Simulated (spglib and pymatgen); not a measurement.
# YbZnPb in P6₃mc

Space group P6₃mc (No. 186); a = b = 4.756 Å, c = 7.578 Å, α = β = 90.00°, γ = 120.00°

```tsv
atom	site	symmetry	x	y	z
Yb	2a	3m.	0.0000	0.0000	0.2577
Zn	2b	3m.	0.3333	0.6667	0.4415
Pb	2b	3m.	0.3333	0.6667	0.0419
```

Q: Decompose the zone-centre vibrations into irreducible representations and say which are IR or Raman active.

A: Point group 6mm, 6 atoms in the primitive cell, 18 modes. Γ = 3A1 + 3B1 + 3E1 + 3E2. Acoustic: A1 + E1. IR active: 2A1 + 2E1. Raman active: 2A1 + 2E1 + 3E2. Silent: 3B1. (Labels as in phonopy's character tables, standard setting.)

Q: Which tensor components does the point group allow?

A: 
* **Point group**: 6mm
* **Centre of inversion**: no
* **Chiral (Sohncke) group**: no
* **Spontaneous polarisation**: allowed, components z
* **Dielectric tensor**: 2 independent; non-zero ε11, ε22, ε33
* **Piezoelectric tensor**: 3 independent; non-zero d15, d24, d31, d32, d33
* **Elastic tensor**: 5 independent; non-zero C11, C12, C13, C22, C23, C33, C44, C55, C66

(Cartesian frame: a along x, b in the xy plane; Voigt indices.)

The structure is the DFT-relaxed one (GGA, GGA+U or r2SCAN) of Materials Project entry mp-1077097. Analysis: spglib and pymatgen, 0.01 Å.
